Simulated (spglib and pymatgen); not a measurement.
# RbNi2F6 structure problem

Space group Imma (No. 74); a = 7.119 Å, b = 7.436 Å, c = 9.966 Å, α = β = γ = 90.00°

| atom | site | symmetry | x | y | z |
|---|---|---|---|---|---|
| Rb | 4e | mm2 | 0.0000 | 0.2500 | 0.6341 |
| Ni | 4c | .2/m. | 0.2500 | 0.2500 | 0.2500 |
| Ni | 4a | 2/m.. | 0.0000 | 0.0000 | 0.0000 |
| F | 16j | 1 | 0.1869 | 0.0473 | 0.1246 |
| F | 4e | mm2 | 0.0000 | 0.2500 | 0.3333 |
| F | 4e | mm2 | 0.0000 | 0.7500 | 0.0714 |

Q: Compute the powder pattern for Cu Kα radiation (λ = 1.54184 Å).

A: Simulated powder pattern, Cu Kα, λ = 1.54184 Å (kinematic, ideal powder, no thermal factors, no anomalous dispersion; the 30 strongest lines at most, above 1 %, up to 2θ = 90°):

| 2θ (°) | d (Å) | I/Imax (%) | hkl |
|---|---|---|---|
| 14.86 | 5.960 | 11 | (011) |
| 15.30 | 5.793 | 20 | (101) |
| 23.93 | 3.718 | 7.6 | (020) |
| 24.88 | 3.579 | 30 | (112) |
| 25.02 | 3.560 | 9.5 | (200) |
| 28.53 | 3.129 | 100 | (121) |
| 29.22 | 3.056 | 93 | (211) |
| 29.45 | 3.033 | 36 | (013) |
| 29.68 | 3.010 | 49 | (103) |
| 29.99 | 2.980 | 47 | (022) |
| 30.87 | 2.896 | 35 | (202) |
| 45.51 | 1.993 | 13 | (231) |
| 45.67 | 1.987 | 23 | (033) |
| 46.29 | 1.961 | 8.1 | (321) |
| 47.06 | 1.931 | 29 | (303) |
| 49.00 | 1.859 | 24 | (040) |
| 51.04 | 1.789 | 77 | (224) |
| 51.34 | 1.780 | 17 | (400) |
| 56.80 | 1.621 | 8.9 | (332) |
| 58.34 | 1.582 | 16 | (143) |
| 59.04 | 1.564 | 9.9 | (242) |
| 59.51 | 1.553 | 7.4 | (035) |
| 60.29 | 1.535 | 11 | (413) |
| 60.60 | 1.528 | 12 | (422) |
| 61.62 | 1.505 | 7.6 | (206) |
| 69.10 | 1.359 | 9.7 | (251) |
| 70.29 | 1.339 | 11 | (343) |
| 71.60 | 1.318 | 8.3 | (521) |
| 72.29 | 1.307 | 12 | (127) |
| 73.69 | 1.286 | 10 | (440) |

Structure: Materials Project mp-1179708, relaxed with DFT. By spglib and pymatgen, symprec 0.01 Å.
